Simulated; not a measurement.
# (ScN)1(HfN)2 [001] superlattice, started as rocksalt type: phonons and vibrational spectra

Task: relax (ScN)1(HfN)2 [001] superlattice, started as rocksalt type, then find its harmonic phonons.

Method: DFT PBEsol, scalar-relativistic, plane waves, PAW.

The structure was built from a prototype and need not be the compound's stable phase.

## 1. The starting structure

Symmetry: I4/mmm, No. 139, tetragonal system. The conventional cell has a = 3.191 Å, b = 3.191 Å, c = 13.540 Å, α = 90.00°, β = 90.00°, γ = 90.00°. Hf has 6 N at 2.26 Å nearest. Nearest to N lie 2 Hf at 2.26 Å and 4 Sc at 2.26 Å. Nearest to N lie 1 Sc at 2.26 Å and 5 Hf at 2.26 Å. Nearest to Sc lie 6 N at 2.26 Å. Farther neighbours and most contacts between anions are not listed.

As a file:

```cif
data_structure
_symmetry_space_group_name_H-M 'P 1'
_symmetry_Int_Tables_number 1
_cell_length_a 3.1914
_cell_length_b 3.1914
_cell_length_c 7.1362
_cell_angle_alpha 102.921
_cell_angle_beta 77.079
_cell_angle_gamma 90.000
_cell_volume 68.95
loop_
_atom_site_label
_atom_site_type_symbol
_atom_site_fract_x
_atom_site_fract_y
_atom_site_fract_z
_atom_site_occupancy
Hf1 Hf 0.33333 0.66667 0.33333 1
Hf2 Hf 0.66667 0.33333 0.66667 1
N3 N 0.50000 0.50000 0.00000 1
N4 N 0.83333 0.16667 0.33333 1
N5 N 0.16667 0.83333 0.66667 1
Sc6 Sc 0.00000 0.00000 0.00000 1
```

## 2. Relaxation

Harmonic phonons are second derivatives at a point where the forces vanish, and they are wanted at zero stress, so atoms and cell are relaxed first.

input.yaml

```yaml
crystal:
  lattice:
    - [2.25667, 2.25667, 0.0]
    - [-2.25667, 2.25667, 0.0]
    - [2.25667, 0.0, 6.77]
  atoms:
    - { symbol: Hf, position: [0.333333, 0.666667, 0.333333] }
    - { symbol: Hf, position: [0.666667, 0.333333, 0.666667] }
    - { symbol: "N", position: [0.5, 0.5, 0.0] }
    - { symbol: "N", position: [0.833333, 0.166667, 0.333333] }
    - { symbol: "N", position: [0.166667, 0.833333, 0.666667] }
    - { symbol: Sc, position: [0.0, 0.0, 0.0] }
kpoints:
  mp_grid: { grid: [12, 12, 12] }
hamiltonian:
  xc: pbesol
scf:
  occupations: { method: gaussian, width: 0.1 }
output:
  forces: true
  stress: true
  eigenvalues: true
relax:
  adjacent_minimum: "off"
  f_tol: 0.005
  max_steps: 80
  cell: { stress_tol: 0.05 }
```

Command:

```console
> dft run input.yaml --threads 4 --pin off --max-ram 14336MiB --backend cpu --events-out ev --progress --plain --runs-dir out
```

Numbers of over 12 decimals in the logs are rounded to 6 here.

The log of the run:

```text
Warning: the atoms were moved onto the symmetric positions of the space group found under crystal.symmetry.tolerance 1.0e-5 (fractional; no operation is sought that the atoms, as they stand in a round, miss by more than twice it, and no atom is moved by as much as it), and the run uses the moved positions. Before a round's move an operation carried an atom to 4.51e-6 Å from where it should land, the largest such dist [...]
Engine: dft, aarch64-unknown-linux-gnu
Pseudopotentials: kind: paw
Pseudopotential: Hf, paw, valence charge 26, recommended cutoff 420 eV (normal), Hf.paw
Pseudopotential: N, paw, valence charge 5, recommended cutoff 420 eV (normal), N.paw
Pseudopotential: Sc, paw, valence charge 11, recommended cutoff 420 eV (normal), Sc.paw
Functional definition: PBEsol
  exchange = pbesol_x
  correlation = pbesol_c
Crystal: 6 atoms, lattice volume = 68.953 Å³
Basis set: ecut = 420 eV, 1347 PW (Γ), exchange–correlation on 48×48×96 points (8 copies of the dense FFT grid, shifted against one another)
Bands: 47, of which v1, the nominal top of the filled ones, is band 39 counted from 1 (38 counted from 0)
Symmetry: 16 space group operations
Space group: I4/mmm (ITA 139), of the structure as read, at distance tolerance 4.1e-5 Å
k-points: 163 of 1728
Non-local potential: Hf, projectors of the file, l = 0: 3, l = 1: 2, l = 2: 2, l = 3: 3
Non-local potential: N, projectors of the file, l = 0: 2, l = 1: 2, l = 2: 1
Non-local potential: Sc, projectors of the file, l = 0: 3, l = 1: 2, l = 2: 3, l = 3: 1
PAW form: soft (Blöchl's): semilocal exchange-correlation on the pseudo side does not see the compensation charge
PAW frozen core: Hf, regenerated for the run's functional, and the local potential with it (the file was generated under x = pbe(κ = 0.804, μ = 0.219515), c = pbe(β = 0.066725))
PAW frozen core: N, regenerated for the run's functional, and the local potential with it (the file was generated under x = pbe(κ = 0.804, μ = 0.219515), c = pbe(β = 0.066725))
PAW frozen core: Sc, regenerated for the run's functional, and the local potential with it (the file was generated under x = pbe(κ = 0.804, μ = 0.219515), c = pbe(β = 0.066725))
PAW one-centre angular grid: Hf, 590 points (default); XC on 64 Gauss nodes
PAW one-centre angular grid: N, 110 points (default); XC on 64 Gauss nodes
PAW one-centre angular grid: Sc, 590 points (default); XC on 64 Gauss nodes
Initial density: superposition of atomic densities (neutral atoms: chi_scale 0, normalization atom), corrected by the library's trained network
Initial wavefunctions: pseudopotential atomic-orbital guess
Functional: x = pbesol(κ = 0.804, μ = 0.123457), c = pbesol(β = 0.046)
SCF iter   1: F=—  HF=-34454.834644 eV  |F-HF|=—  |Δ(HF+E_count)|=         —  Δρ=1.10e-2  dr2=8.98e-2  ethr=1.77e-3  ⟨swp⟩=4.4  Hψ=23283  notcnv=0  defer=11
preconditioner: auto → Kerker (q_TF=auto, 2.785 Å⁻¹)  [metal: Δε(μ)=0.010 eV  Ē_g=17.713 eV  σ=0.100 eV  W_gap=0.05  n_scr=26 (ndim 8)  ℏωp=37.9 eV  f_vac=0.000  D(μ)=1.79/eV (n_scr^D=12)]
SCF iter   2: F=—  HF=-34454.813515 eV  |F-HF|=—  |Δ(HF+E_count)|=   2.11e-2  Δρ=2.83e-3  dr2=6.94e-3  ethr=1.15e-4  ⟨swp⟩=2.0  Hψ=11616  notcnv=0  defer=52
SCF iter   3: F=—  HF=-34454.812202 eV  |F-HF|=—  |Δ(HF+E_count)|=   1.31e-3  Δρ=1.16e-3  dr2=1.31e-3  ethr=8.90e-6  ⟨swp⟩=2.0  Hψ=12095  notcnv=0  defer=52
SCF iter   4: F=—  HF=-34454.812010 eV  |F-HF|=—  |Δ(HF+E_count)|=   1.92e-4  Δρ=4.51e-4  dr2=1.80e-4  ethr=1.68e-6  ⟨swp⟩=2.0  Hψ=11110  notcnv=0  defer=52
SCF iter   5: F=—  HF=-34454.811940 eV  |F-HF|=—  |Δ(HF+E_count)|=   6.98e-5  Δρ=2.16e-4  dr2=4.46e-5  ethr=2.30e-7  ⟨swp⟩=2.0  Hψ=13525  notcnv=0  defer=52
SCF iter   6: F=—  HF=-34454.811966 eV  |F-HF|=—  |Δ(HF+E_count)|=   2.54e-5  Δρ=7.92e-5  dr2=9.42e-6  ethr=5.72e-8  ⟨swp⟩=2.2  Hψ=12248  notcnv=0  defer=170
SCF iter   7: F=—  HF=-34454.811965 eV  |F-HF|=—  |Δ(HF+E_count)|=   9.07e-7  Δρ=3.84e-5  dr2=1.91e-6  ethr=1.21e-8  ⟨swp⟩=2.8  Hψ=12930  notcnv=0  defer=172
SCF iter   8: F=—  HF=-34454.811965 eV  |F-HF|=—  |Δ(HF+E_count)|=   3.35e-7  Δρ=9.83e-6  dr2=2.39e-7  ethr=2.45e-9  ⟨swp⟩=2.0  Hψ=10636  notcnv=0  defer=186
SCF iter   9: F=-34454.811965 eV  HF=-34454.811965 eV  |F-HF|=7.83e-9  |Δ(HF+E_count)|=   2.33e-8  Δρ=3.26e-6  dr2=8.54e-9  ethr=1.28e-10  ⟨swp⟩=9.0  Hψ=31166  notcnv=0
SCF 1 converged in 9 iterations: F = -34454.811965 eV  dr2 = 8.54e-9
  greatest PAW one-centre occupation: 0.998 electrons in one spin orbital (limit 2), on the Sc atom at site 5 (counted from 0), in its partial waves of l = 0
relax step   1: F+E_penalty+E_count = -34454.81196455 eV  Δ(F+E_penalty+E_count) = +0.000e0 eV  max|allowed force component| = 5.615e-1 eV/Å  Δτ_max = 0.0000 Å  P = -4.637 GPa  Ω = 68.953 Å³  (9 SCF iters, dr2 threshold 1.00e-7 eV, accepted)
Crystal: 6 atoms, lattice volume = 67.190 Å³
Basis set: ecut = 420 eV, 1299 PW (Γ), exchange–correlation on 48×48×96 points (8 copies of the dense FFT grid, shifted against one another)
Initial density: handed on by an earlier stage of this run
Initial wavefunctions: those handed on with the density
iter 1 solved again at ethr=1.53e-4 eV; its pass at ethr=3.10e-3 eV (dr2=1.19e-1 eV) is discarded
SCF iter   1: F=—  HF=-34454.877999 eV  |F-HF|=—  |Δ(HF+E_count)|=         —  Δρ=7.66e-3  dr2=1.19e-1  ethr=1.53e-4  ⟨swp⟩=1.2  Hψ=35452  notcnv=0
preconditioner: auto → Kerker (q_TF=auto, 2.797 Å⁻¹)  [metal: Δε(μ)=0.006 eV  Ē_g=17.758 eV  σ=0.100 eV  W_gap=0.03  n_scr=20 (ndim 8)  ℏωp=38.4 eV  f_vac=0.000  D(μ)=1.60/eV (n_scr^D=12)]
SCF iter   2: F=—  HF=-34454.865245 eV  |F-HF|=—  |Δ(HF+E_count)|=   1.28e-2  Δρ=3.89e-3  dr2=4.61e-2  ethr=1.53e-4  ⟨swp⟩=1.8  Hψ=8103  notcnv=0
SCF iter   3: F=—  HF=-34454.858007 eV  |F-HF|=—  |Δ(HF+E_count)|=   7.24e-3  Δρ=1.66e-3  dr2=7.45e-3  ethr=5.92e-5  ⟨swp⟩=2.3  Hψ=10775  notcnv=0  defer=1
SCF iter   4: F=—  HF=-34454.856511 eV  |F-HF|=—  |Δ(HF+E_count)|=   1.50e-3  Δρ=8.58e-4  dr2=9.87e-4  ethr=9.55e-6  ⟨swp⟩=2.0  Hψ=11657  notcnv=0  defer=1
SCF iter   5: F=—  HF=-34454.856101 eV  |F-HF|=—  |Δ(HF+E_count)|=   4.10e-4  Δρ=4.72e-4  dr2=1.72e-4  ethr=1.27e-6  ⟨swp⟩=2.0  Hψ=12861  notcnv=0  defer=1
SCF iter   6: F=—  HF=-34454.856082 eV  |F-HF|=—  |Δ(HF+E_count)|=   1.92e-5  Δρ=1.77e-4  dr2=2.52e-5  ethr=2.21e-7  ⟨swp⟩=2.4  Hψ=12215  notcnv=0  defer=1
SCF iter   7: F=—  HF=-34454.856078 eV  |F-HF|=—  |Δ(HF+E_count)|=   3.57e-6  Δρ=5.13e-5  dr2=2.60e-6  ethr=3.24e-8  ⟨swp⟩=2.0  Hψ=13840  notcnv=0  defer=1
SCF iter   8: F=-34454.856077 eV  HF=-34454.856077 eV  |F-HF|=3.53e-7  |Δ(HF+E_count)|=   5.82e-7  Δρ=2.38e-5  dr2=4.65e-7  ethr=7.69e-10  ⟨swp⟩=7.9  Hψ=35485  notcnv=0
the search or the solves at the SCF's close seem to have found levels that the self-consistency loop had missed (the run counts 1). By its estimate they hold under 1e-12 electrons; where the run keeps them, the occupations were computed again with them
SCF 2 converged in 8 iterations: F = -34454.856077 eV  dr2 = 4.65e-7
relax step   2: F+E_penalty+E_count = -34454.85607705 eV  Δ(F+E_penalty+E_count) = -4.411e-2 eV  max|allowed force component| = 1.274e-1 eV/Å  Δτ_max = 0.0335 Å  P = +2.040 GPa  Ω = 67.190 Å³  energy of the carried Pulay correction = +5.350e-3 eV  (8 SCF iters, dr2 threshold 6.00e-7 eV, accepted)
Crystal: 6 atoms, lattice volume = 67.677 Å³
iter 1 solved again at ethr=9.09e-6 eV; its pass at ethr=3.10e-3 eV (dr2=7.09e-3 eV) is discarded
SCF iter   1: F=—  HF=-34454.860041 eV  |F-HF|=—  |Δ(HF+E_count)|=         —  Δρ=1.85e-3  dr2=6.61e-3  ethr=9.09e-6  ⟨swp⟩=2.0  Hψ=30652  notcnv=0
preconditioner: auto → Kerker (q_TF=auto, 2.794 Å⁻¹)  [metal: Δε(μ)=0.008 eV  Ē_g=17.775 eV  σ=0.100 eV  W_gap=0.04  n_scr=20 (ndim 8)  ℏωp=38.3 eV  f_vac=0.000  D(μ)=1.63/eV (n_scr^D=12)]
SCF iter   2: F=—  HF=-34454.859317 eV  |F-HF|=—  |Δ(HF+E_count)|=   7.24e-4  Δρ=8.59e-4  dr2=2.38e-3  ethr=8.47e-6  ⟨swp⟩=1.5  Hψ=7760  notcnv=0
SCF iter   3: F=—  HF=-34454.858958 eV  |F-HF|=—  |Δ(HF+E_count)|=   3.59e-4  Δρ=3.48e-4  dr2=4.54e-4  ethr=3.06e-6  ⟨swp⟩=1.8  Hψ=8147  notcnv=0
SCF iter   4: F=—  HF=-34454.858911 eV  |F-HF|=—  |Δ(HF+E_count)|=   4.72e-5  Δρ=1.52e-4  dr2=3.20e-5  ethr=5.82e-7  ⟨swp⟩=2.0  Hψ=9520  notcnv=0
SCF iter   5: F=—  HF=-34454.858905 eV  |F-HF|=—  |Δ(HF+E_count)|=   5.50e-6  Δρ=8.60e-5  dr2=4.48e-6  ethr=4.11e-8  ⟨swp⟩=2.0  Hψ=14018  notcnv=0
SCF iter   6: F=—  HF=-34454.858903 eV  |F-HF|=—  |Δ(HF+E_count)|=   1.94e-6  Δρ=2.57e-5  dr2=7.15e-7  ethr=5.74e-9  ⟨swp⟩=2.0  Hψ=14019  notcnv=0
SCF iter   7: F=-34454.858903 eV  HF=-34454.858903 eV  |F-HF|=1.56e-7  |Δ(HF+E_count)|=   3.84e-7  Δρ=1.27e-5  dr2=1.86e-7  ethr=7.69e-10  ⟨swp⟩=6.9  Hψ=34150  notcnv=0
SCF 3 converged in 7 iterations: F = -34454.858903 eV  dr2 = 1.86e-7
relax step   3: F+E_penalty+E_count = -34454.85890284 eV  Δ(F+E_penalty+E_count) = -2.826e-3 eV  max|allowed force component| = 2.976e-2 eV/Å  Δτ_max = 0.0076 Å  P = +0.102 GPa  Ω = 67.677 Å³  energy of the carried Pulay correction = +3.859e-3 eV  (7 SCF iters, dr2 threshold 6.00e-7 eV, accepted)
[...]
relax step   4: F+E_penalty+E_count = -34454.85894702 eV  Δ(F+E_penalty+E_count) = -4.418e-5 eV  max|allowed force component| = 1.632e-2 eV/Å  Δτ_max = 0.0018 Å  P = +0.013 GPa  Ω = 67.704 Å³  energy of the carried Pulay correction = +3.777e-3 eV  (6 SCF iters, dr2 threshold 6.25e-8 eV, accepted)
[...]
relax step   5: F+E_penalty+E_count = -34454.85894987 eV  Δ(F+E_penalty+E_count) = -2.856e-6 eV  max|allowed force component| = 3.155e-3 eV/Å  Δτ_max = 0.0014 Å  P = -0.009 GPa  Ω = 67.711 Å³  energy of the carried Pulay correction = +3.754e-3 eV  (6 SCF iters, dr2 threshold 1.66e-8 eV, accepted)
[...]
relax step   6: F+E_penalty+E_count = -34454.85548020 eV  Δ(F+E_penalty+E_count) = +3.470e-3 eV  max|allowed force component| = 2.722e-3 eV/Å  Δτ_max = 0.0000 Å  P = -0.075 GPa  Ω = 67.711 Å³  stress off target by 9.18e-2 GPa  SCF on the basis re-selected at this cell (its energy is not comparable with the rows above)  (7 SCF iters)
[...]
relax step   7: F+E_penalty+E_count = -34454.85554387 eV  Δ(F+E_penalty+E_count) = -6.366e-5 eV  max|allowed force component| = 7.844e-5 eV/Å  Δτ_max = 0.0002 Å  P = -0.001 GPa  Ω = 67.692 Å³  energy of the carried Pulay correction = +5.771e-5 eV  (4 SCF iters, dr2 threshold 2.11e-8 eV, accepted)
iter 1 solved again at ethr=3.36e-8 eV; its pass at ethr=3.10e-3 eV (dr2=2.62e-5 eV) is discarded
SCF iter   1: F=—  HF=-34454.855457 eV  |F-HF|=—  |Δ(HF+E_count)|=         —  Δρ=4.43e-6  dr2=6.20e-9  ethr=3.36e-8  ⟨swp⟩=3.3  Hψ=44713  notcnv=0
SCF iter   2: F=—  HF=-34454.855495 eV  |F-HF|=—  |Δ(HF+E_count)|=   3.87e-5  Δρ=2.36e-6  dr2=2.24e-9  ethr=7.95e-12  ⟨swp⟩=3.5  Hψ=21400  notcnv=0
SCF iter   3: F=—  HF=-34454.855495 eV  |F-HF|=—  |Δ(HF+E_count)|=  7.57e-10  Δρ=1.44e-6  dr2=8.04e-10  ethr=2.87e-12  ⟨swp⟩=2.2  Hψ=12401  notcnv=0
SCF iter   4: F=—  HF=-34454.855495 eV  |F-HF|=—  |Δ(HF+E_count)|=  1.89e-10  Δρ=4.33e-7  dr2=7.92e-11  ethr=1.03e-12  ⟨swp⟩=2.0  Hψ=13915  notcnv=0
SCF iter   5: F=-34454.855495 eV  HF=-34454.855495 eV  |F-HF|=1.46e-11  |Δ(HF+E_count)|=    0.00e0  Δρ=2.34e-7  dr2=1.80e-11  ethr=1.00e-12  ⟨swp⟩=4.6  Hψ=28083  notcnv=0
SCF 8 converged in 5 iterations: F = -34454.855495 eV  dr2 = 1.80e-11
relax step   8: F+E_penalty+E_count = -34454.85549528 eV  Δ(F+E_penalty+E_count) = +4.859e-5 eV  max|allowed force component| = 1.567e-4 eV/Å  Δτ_max = 0.0000 Å  P = -0.002 GPa  Ω = 67.692 Å³  stress off target by 3.70e-3 GPa  SCF on the basis re-selected at this cell (its energy is not comparable with the rows above)  (5 SCF iters)
basis re-selected at this cell: Δ(F+E_penalty+E_count) = +4.859e-5 eV, ΔP = -0.001 GPa vs the last step (what re-selecting the basis moved, of the pressure what is left beyond the Pulay correction that the steps carried, after the strain that the cell walked since its last selection, with what the two solves' SCF thresholds leave and, on support functions, any second-order correction that the steps lacked; it is no m [...]
SCF converged after 5 iterations
Free energy (F): -34454.855495 eV
Harris-Foulkes:  -34454.855495 eV  (|F-HF|=1.46e-11)
Internal energy: -34454.847278 eV  (E = F + TS)
E sigma→0 (E₀):  -34454.851386 eV
Entropy (-TS):   -0.008218 eV (-1.370 meV/atom)
Fermi energy:    20.775336 eV
--- Per-component energies (eV) ---
  E_band       = 196.027354
  E_kinetic    = 1509.705800
  E_local      = -11449.608820  (includes V_loc(G=0)·N_el)
  E_nonlocal   = -2257.493771
  E_hartree    = 5311.999688
  E_xc         = -883.754805
  E_vxc        = -897.413609  (∫ρ·V_xc dr)
  E_paw        = -14913.578128  (= ΣΔE_a)
  E_vpaw       = 2666.838097  (= ΣTr[D̂ρ^β])
  E_aug_tail   = 0.000282  (compensation charges beyond the density's cutoff)
  E_ewald      = -11774.833028
  E_core_change = 2.715505  (= ΣΔE_core)
  E_smearing   = -0.008218  (= −TS)
  E_closure    = 0.000000  (closes the sum)
  Σ components = -34454.855495   (vs F -34454.855495, Δ=0.00e0)
--- Forces (eV/Å), atoms counted from 1 ---
  atom   1  Hf     0.00000000     0.00000000    -0.00015667
  atom   2  Hf     0.00000000     0.00000000     0.00015667
  atom   3  N     -0.00000000     0.00000000     0.00000000
  atom   4  N      0.00000000     0.00000000     0.00001750
  atom   5  N      0.00000000     0.00000000    -0.00001750
  atom   6  Sc     0.00000000     0.00000000     0.00000000
  max |Σ_I F_I| component: 2.84e-29 eV/Å
--- Stress (GPa, compression-positive) ---
       -0.003696       0.000000       0.000000
       -0.000000      -0.003696       0.000000
        0.000000       0.000000       0.001803
  P = ⅓ Tr σ = -0.0019 GPa (-0.019 kbar)
--- Band table (eV; the first three rows and the last of 163) ---
  k-point 0: bands = [... 35 lower, 17.7848, 18.3974, 18.4216, 18.4216, 18.5802, 21.0132, 21.0132, 21.2049, ... 4 higher]
  k-point 1: bands = [... 35 lower, 17.7558, 18.2441, 18.3866, 18.3866, 18.6312, 21.0860, 21.0860, 21.1727, ... 4 higher]
  k-point 2: bands = [... 35 lower, 17.6888, 17.8467, 18.2935, 18.2935, 18.7618, 21.0814, 21.2906, 21.2906, ... 4 higher]
  k-point 162: bands = [... 35 lower, 16.7679, 16.7679, 17.2107, 19.0293, 19.0293, 22.4665, 22.4665, 24.9374, ... 4 higher]
--- Relaxed structure (6 steps of the walk, 6 accepted, 2 SCFs on fresh bases) ---
  F+E_penalty+E_count = -34454.85549528 eV   max|allowed force component| = 1.567e-4 eV/Å   (the final SCF, on the basis selected at the relaxed cell)
  cell:  # Å, volume = 67.6925 Å³
    - [2.244434, 2.244434, 0.0]
    - [-2.244434, 2.244434, 0.0]
    - [2.244434, 0, 6.718874]
  atoms:
    - { symbol: Hf, position: [0.336513, 0.663487, 0.326974] }
    - { symbol: Hf, position: [0.663487, 0.336513, 0.673026] }
    - { symbol: N, position: [0.500000, 0.500000, 0] }
    - { symbol: N, position: [0.832773, 0.167227, 0.334454] }
    - { symbol: N, position: [0.167227, 0.832773, 0.665546] }
    - { symbol: Sc, position: [0, 0, 0] }
```

It took 51 s on 4 threads of Arm Neoverse V2, shared host; peak memory 0.71 GiB.

Step by step:

```tsv
step	energy less that of the first step (eV)	largest force component (eV/Å)	pressure (GPa)	volume (Å³)
1	0.0000	0.5615	-4.64	68.95
2	-0.0441	0.1274	2.04	67.19
3	-0.0469	0.0298	0.10	67.68
4	-0.0470	0.0163	0.01	67.70
5	-0.0470	0.0032	-0.01	67.71
6*	-0.0435	0.0027	-0.07	67.71
7	-0.0436	0.0001	0.00	67.69
8*	-0.0435	0.0002	0.00	67.69
```

Relaxation steps marked * repeat the geometry before them on a plane-wave basis chosen anew for their cell, so energy and pressure can jump there.

Forces are held to the 16 operations that the run works with; a distortion that breaks them can't arise in this run.

```tsv
conventional cell, symmetrised	before	after	change
a (Å)	3.191	3.174	-0.5 %
b (Å)	3.191	3.174	-0.5 %
c (Å)	13.540	13.438	-0.8 %
volume (Å³/atom)	11.49	11.28	-1.8 %
```

The atoms that moved most (Å, as changes of fractional coordinates times the final cell):

```tsv
atom	dx	dy	dz	length
Hf2	0.000	0.000	0.043	0.043
Hf1	0.000	0.000	-0.043	0.043
N5	0.000	0.000	-0.008	0.008
N4	0.000	0.000	0.008	0.008
```

The relaxed structure:

```xyz
6
Lattice="2.2444 2.2444 0.0000 -2.2444 2.2444 0.0000 2.2444 0.0000 6.7189" Properties=species:S:1:pos:R:3 pbc="T T T"
Hf    0.0000    2.2444    2.1969
Hf    2.2444    2.2444    4.5220
N     0.0000    2.2444    0.0000
N     2.2444    2.2444    2.2472
N     0.0000    2.2444    4.4717
Sc    0.0000    0.0000    0.0000
```

This step gave:

| Quantity | Value |
| --- | --- |
| pressure | -0.001863 GPa |
| volume per atom | 11.28 Å³ |
| gap on the k-mesh | 0 eV |

In this step the volume went from 11.49 to 11.28 Å³/atom.

## 3. Relaxing to small forces for the phonons

Phonons need a cell at rest on their own settings, so the relaxation is repeated with tight tolerances on forces and stress on the k mesh and occupations of the first response run.

input.yaml

```yaml
crystal:
  lattice:
    - [2.2444343891, 2.2444343891, 0.0]
    - [-2.2444343891, 2.2444343891, 0.0]
    - [2.2444343891, 0.0, 6.7188742883]
  atoms:
    - { symbol: Hf, position: [0.3365128528, 0.6634871472, 0.3269742945] }
    - { symbol: Hf, position: [0.6634871472, 0.3365128528, 0.6730257055] }
    - { symbol: "N", position: [0.5, 0.5, 0.0] }
    - { symbol: "N", position: [0.8327727772, 0.1672272228, 0.3344544457] }
    - { symbol: "N", position: [0.1672272228, 0.8327727772, 0.6655455543] }
    - { symbol: Sc, position: [0.0, 0.0, 0.0] }
kpoints:
  mp_grid: { grid: [12, 12, 12] }
hamiltonian:
  xc: pbesol
scf:
  occupations: { method: methfessel_paxton, width: 0.2 }
output:
  forces: true
  stress: true
  eigenvalues: true
relax:
  adjacent_minimum: "off"
  f_tol: 0.001
  max_steps: 60
  cell: { stress_tol: 0.01 }
```

The log of the run:

```text
[...]
Crystal: 6 atoms, lattice volume = 67.692 Å³
Basis set: ecut = 420 eV, 1347 PW (Γ), exchange–correlation on 48×48×96 points (8 copies of the dense FFT grid, shifted against one another)
Bands: 47, of which v1, the nominal top of the filled ones, is band 39 counted from 1 (38 counted from 0)
Symmetry: 16 space group operations
[...]
k-points: 163 of 1728
[...]
cell:  # Å, volume = 67.6907 Å³
    - [2.244434, 2.244434, 0.0]
    - [-2.244434, 2.244434, 0.0]
    - [2.244434, 0.0, 6.718702]
  atoms:
    - { symbol: Hf, position: [0.336523, 0.663477, 0.326955] }
    - { symbol: Hf, position: [0.663477, 0.336523, 0.673045] }
    - { symbol: N, position: [0.5, 0.5, 0] }
    - { symbol: N, position: [0.832753, 0.167247, 0.334494] }
    - { symbol: N, position: [0.167247, 0.832753, 0.665506] }
    - { symbol: Sc, position: [0, 0, 0] }
[key lines of the parts left out:]
SCF converged after 7 iterations
Free energy (F): -34454.851645 eV
Fermi energy:    20.779026 eV
P = ⅓ Tr σ = -0.0006 GPa (-0.006 kbar)
```

Run time: 33 s. Hardware: 4 threads; peak memory 0.7 GiB; 2.2 min of CPU time.

Little changed from the start: no atom moved by 0.005 Å and no cell edge by 0.1 %.

Numbers from this step:

* pressure: -6.47e-4 GPa

The largest force component left is 0.16 meV/Å and the pressure is -0.001 GPa, within the tolerances set. The cell now holds 11.28 Å³/atom.

(Continued in part 2 of 2.)

[Logs are printed without paths, hosts, clocks, repeated set-up lines and the standing remarks that a program may print on its own settings, such as how far it seeks lower states.]

[Hosts, paths, dates, database ids (printed as entryN), source tags and the programs' standing remarks are cut or masked in the printed files.]
